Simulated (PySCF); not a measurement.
Be(OMe)(SeH) (CH4BeOSe), SMILES C[O][Be][SeH].

The structure is a stationary point at B3LYP-D3(BJ)/def2-SVP. The values are those of a single conformer.

The numbers are results of ωB97X/def2-TZVPD run with PySCF, not measurements.

```
Quantity                                                                                                       Result
---------------------------------------------------------------------------------------------  ----------------------
total energy                                                                                      -2532.17679 hartree
highest occupied level                                                                                       -9.21 eV
lowest empty level                                                                                            1.04 eV
orbital gap                                                                                                  10.24 eV
dipole moment                                                                                                  2.15 D
quadrupole, principal values (traceless, Buckingham form, about the centre of nuclear charge)   -4.04, 0.23, 3.81 D·Å
mean static polarisability                                                                       62.1 bohr³ (9.20 Å³)
polarisability, principal values                                                               53.3, 54.0, 78.9 bohr³
```
